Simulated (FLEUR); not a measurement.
Input and output of a self-consistent single point for CuAu (P4/mmm, 2 atoms in the cell) (FLEUR).

Method of the run: FLEUR with PBEsol, all-electron FLAPW (FLEUR), scalar-relativistic valence.

```yaml
crystal:
  lattice:
    - [2.80000, 0.00000, 0.00000]
    - [0.00000, 2.80000, 0.00000]
    - [0.00000, 0.00000, 3.67000]
  atoms:
    - { symbol: Cu, position: [0.00000, 0.00000, 0.00000] }
    - { symbol: Au, position: [0.50000, 0.50000, 0.50000] }
```

Reference input (self-consistent single point, DFT, PBE, all-electron FLAPW (FLEUR), scalar-relativistic valence): Kmax = 4.2 1/bohr; GmaxXC = 12.6 1/bohr; xcFunctional = pbe; jspins = 1; l_soc = F; mode = gauss; fermiSmearingEnergy = 0.00999582 Htr; mesh (inpgen div1-3) = 12 12 10; inpgen gamma flag = true; Gmax = 12.6 1/bohr; numbands = 0; maxIterBroyd = 15. This run's input differs from it in these lines:

```diff
@@ -14,2 +14,3 @@
 &comp jspins=1 /
+&exco xctyp='PBEs' /
 &kpt div1=12 div2=12 div3=10 gamma=t /
@@ -26,3 +27,3 @@
       <coreElectrons ctail="T" frcor="F" kcrel="0" coretail_lmax="0"/>
-      <xcFunctional name="pbe" relativisticCorrections="F"/>
+      <xcFunctional name="PBEs" relativisticCorrections="F"/>
       <magnetism jspins="1"/>
```

Log, with long lists cut:

```
 Iteration:     1   Distance:      25.01112083 me/bohr^3
 Iteration:     2   Distance:      19.11021138 me/bohr^3
 Iteration:     3   Distance:      10.51691461 me/bohr^3
 Iteration:     4   Distance:       7.27615555 me/bohr^3
 Iteration:     5   Distance:       8.54366041 me/bohr^3
   [... 11 lines left out ...]
 Iteration:    17   Distance:       0.00009747 me/bohr^3
 Iteration:    18   Distance:       0.00003608 me/bohr^3
 Iteration:    19   Distance:       0.00001153 me/bohr^3
 Iteration:    20   Distance:       0.00000203 me/bohr^3
 Run finished successfully
 Stop message:
   Structural relaxation: Done

[file out, last iteration]
             iter=     21
[...]
          total density-effective poten   -3.6211963716E+04
          total charge density-energy d   -4.2651714076E+02
 Updated energy parameters for spin:           1
[...]
 fermi energy and band-weighting factors:

[...]
FERMIE:
          first approx. to ef    (T=0)  :   0.395335 htr   (energy of the highest occ. eigenvalue)
          number of occ. states  (T=0)  :       2357
          first approx. to seigv (T=0)  :  -4.583566 htr
          sum of weights of occ. states :  14.009028
          sum of semicore charge        :   0.000000 e
          fermi energy=   0.39433 har   work function= -10.73015 ev
          number of valence electrons=  28.00001
     band-weighting factor for spin=    1
   [... lines left out ...]
     k-point=  144
     k-point=  145
     k-point=  146
     k-point=  147
     k-point=  148
     k-point=  149
     k-point=  150
     k-point=  151
     k-point=  152
     k-point=  153
     k-point=  154
     k-point=  155
     k-point=  156
     k-point=  157
     k-point=  158
     k-point=  159
     k-point=  160
     k-point=  161
     k-point=  162
     k-point=  163
     k-point=  164
     k-point=  165
      0.001 0.001 0.00
```

The run converged in 20 iterations. FLEUR gives forces in its relaxation mode, with a further iteration, so its stop message speaks of a relaxation. 

The starting cell has typed, rounded lattice constants, without a prior relaxation at this level. Spin polarisation is off. Values depend on the basis (sphere radii, cutoffs, local orbitals), which need not be converged.

Cost on one core of a shared machine: roughly 2 min.
